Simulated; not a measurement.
Related cells compared by their size of the site moment on Co.

Cell A: a sheet of composition Co2 laid out as a (0001) plane of Co (hcp, P6₃/mmc), 2 atoms, hexagonal cell of 2.49 Å (5.4 Å²), symmetry P-3m1, 1.9 Å thick under 16 Å of vacuum, in-plane vectors held at the crystal's; planes from bottom to top: Co × 2; all atoms within 0.5 Å of the crystal's sites, so no reconstruction; a model cell; spin state with PBE: parallel moments, net moment 3.4 μB a cell, k-point mesh 21×21×1.
```yaml
crystal:
  lattice:
    - [2.49334, 0.00000, 0.00000]
    - [1.24667, 2.15929, 0.00000]
    - [0.00000, 0.00000, 18.01266]
  atoms:
    - { symbol: Co, position: [0.66667, 0.66667, 0.44682] }
    - { symbol: Co, position: [0.00000, 0.00000, 0.55318] }
```

Cell B: a slab of Co (hcp, P6₃/mmc) cut along (0001), 4 atoms, hexagonal cell of 2.49 Å (5.4 Å²), symmetry P-3m1, 6.0 Å thick under 16 Å of vacuum, in-plane vectors held at the crystal's; planes from bottom to top: Co × 4; all atoms within 0.5 Å of the crystal's sites, so no reconstruction; spin state with PBE: parallel moments, net moment 6.7 μB a cell, k-point mesh 21×21×1.
```yaml
crystal:
  lattice:
    - [2.49334, 0.00000, 0.00000]
    - [1.24667, 2.15929, 0.00000]
    - [0.00000, 0.00000, 22.03799]
  atoms:
    - { symbol: Co, position: [0.66667, 0.66667, 0.36449] }
    - { symbol: Co, position: [0.00000, 0.00000, 0.45309] }
    - { symbol: Co, position: [0.66667, 0.66667, 0.54691] }
    - { symbol: Co, position: [0.00000, 0.00000, 0.63551] }
```

Cell C: a slab of Co (hcp, P6₃/mmc) cut along (0001), 8 atoms, hexagonal cell of 2.49 Å (5.4 Å²), symmetry P-3m1, 14.0 Å thick under 16 Å of vacuum, in-plane vectors held at the crystal's; planes from bottom to top: Co × 8; all atoms within 0.5 Å of the crystal's sites, so no reconstruction; spin state with PBE: parallel moments, net moment 13.2 μB a cell, k-point mesh 21×21×1.
```
Co
1.0
    2.49334     0.00000     0.00000
    1.24667     2.15929     0.00000
    0.00000     0.00000    30.08865
Co
8
Cartesian
  2.49334   1.43953   8.01966
  0.00000   0.00000   9.97899
  2.49334   1.43953  12.02543
  0.00000   0.00000  14.02887
  2.49334   1.43953  16.05979
  0.00000   0.00000  18.06322
  2.49334   1.43953  20.10966
  0.00000   0.00000  22.06899
```

Cell D: Co (hcp, P6₃/mmc), 2 atoms in the cell; spin state with PBE: parallel moments, net moment 3.2 μB a cell, k-point mesh 30×30×16 on the run's own vectors.
```
Co
1.0
    2.49339     0.00000     0.00000
   -1.24670     2.15934     0.00000
    0.00000     0.00000     4.03720
Co
2
Direct
  0.33333   0.66667   0.75000
  0.66667   0.33333   0.25000
```

Computed with an electronic-structure code (plane waves, PAW), the program's default PAW set, cutoff 420 eV, 500 eV for r2SCAN. The structures are at rest with PBE, within the held lattices; other levels are single points on them. Neutral cells; Fermi-Dirac smearing of at most 0.10 eV in the solids, energies taken to zero width. The lattices are those relaxed with PBE or held as stated, so at other levels the solids can be strained, which adds to the spread. No structure search was made; lower ones may exist. Spin states are those reached from the starting moments, not proven ground states. Values are for these cell sizes. A dispersion term ran beside these levels; it doesn't touch the electrons. Spin density integrated in a sphere around each atom; mean over the atoms, with the range where they differ.

Values (μB):

```tsv
system	PBE	r2SCAN
A	1.77	2.00
B	1.75 (1.72 to 1.78)	1.95 (1.92 to 1.99)
C	1.72 (1.69 to 1.78)	1.92 (1.90 to 1.98)
D	1.68	1.91
```

With PBE the value is lowest for D and highest for A. With r2SCAN the value is lowest for D and highest for A.

The program is an electronic-structure code.
